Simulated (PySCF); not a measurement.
Gas-phase reaction: SiH2Cl2 + SiH ⇌ 2 SiHCl + H

Method: PySCF energies plus ideal-gas RRHO corrections (1 bar). † marks an energy on the PBE0/def2-TZVP geometry and frequencies. MP2 freezes the core. Open shells (unrestricted): SiH (multiplicity 2), H (multiplicity 2); the rest are closed-shell singlets. Spin-orbit splitting is ignored; it lowers the true energy and changes the entropy of SiH. B3LYP is the form with VWN-RPA correlation. SiHCl: computed as isolated molecules; such fragments, hydroxides, amides, oligomers or adducts are transient or little studied in the gas. MP2 isn't extrapolated to the basis-set limit.

MP2/def2-SVP† gives ΔH°(298 K) = 280 kJ.

Problem. What do PBE/def2-TZVP†, LDA/def2-TZVP†, B3LYP/def2-TZVP† give?

Solution. PBE/def2-TZVP†: 256 kJ; LDA/def2-TZVP†: 279 kJ; B3LYP/def2-TZVP†: 269 kJ. For scale, ΔH°(298 K) is 280 kJ at this level, 264 kJ at ωB97M-V/def2-TZVP†, and runs from 248 to 293 kJ over the 20 levels computed.
